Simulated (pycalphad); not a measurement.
An equivalent pycalphad script:

```python
from pycalphad import Database, equilibrium, calculate, variables as v
import numpy as np
db = Database('COST507.tdb')
comps = ['CU', 'CR', 'VA']
phases = ['BCC_A2', 'FCC_A1', 'LIQUID']
eq = equilibrium(db, comps, phases, {v.X('CR'): 0.6053, v.T: np.arange(2400, 499, -50), v.P: 101325, v.N: 1}, output=['HM', 'SM'])
```

Computed with pycalphad from the COST 507 light-alloy database (1999), at 1 atm. The database dates from 1999; later assessments differ in places, in temperatures and in the compounds included. Amounts are mole fractions of atoms. Diffusion is slow at the low end, where real alloys seldom reach equilibrium.

Results at three of the temperatures:

```
T = 1850.00 K, P = 101325 Pa, N = 1 mol of atoms
G = -103967 J/mol, H = 71487 J/mol, S = 94.84 J/(mol K)  (SER reference)
chemical potentials (J/mol): Cu -118018, Cr -94804
phase             fraction      x(Cu)      x(Cr)
LIQUID              0.7937     0.4973     0.5027
BCC_A2              0.2063   1.22e-06     1.0000
```

```
T = 1600.00 K, P = 101325 Pa, N = 1 mol of atoms
G = -82457 J/mol, H = 46704 J/mol, S = 80.73 J/(mol K)  (SER reference)
chemical potentials (J/mol): Cu -92918, Cr -75636
phase             fraction      x(Cu)      x(Cr)
BCC_A2              0.5777   2.02e-07     1.0000
LIQUID              0.4223     0.9346     0.0654
```

```
T = 900.00 K, P = 101325 Pa, N = 1 mol of atoms
G = -34684 J/mol, H = 16183 J/mol, S = 56.52 J/(mol K)  (SER reference)
chemical potentials (J/mol): Cu -39954, Cr -31248
phase             fraction      x(Cu)      x(Cr)
BCC_A2              0.6053   1.68e-12     1.0000
FCC_A1              0.3947     0.9999    0.00011
```

Changes of the phase set, refined by bisection:

```tsv
T (K)	phases above	phases below
1890.1	LIQUID	BCC_A2 + LIQUID
1347 ± 3	BCC_A2 + LIQUID	BCC_A2 + FCC_A1
```

FCC_A1 is fcc; BCC_A2 is bcc.
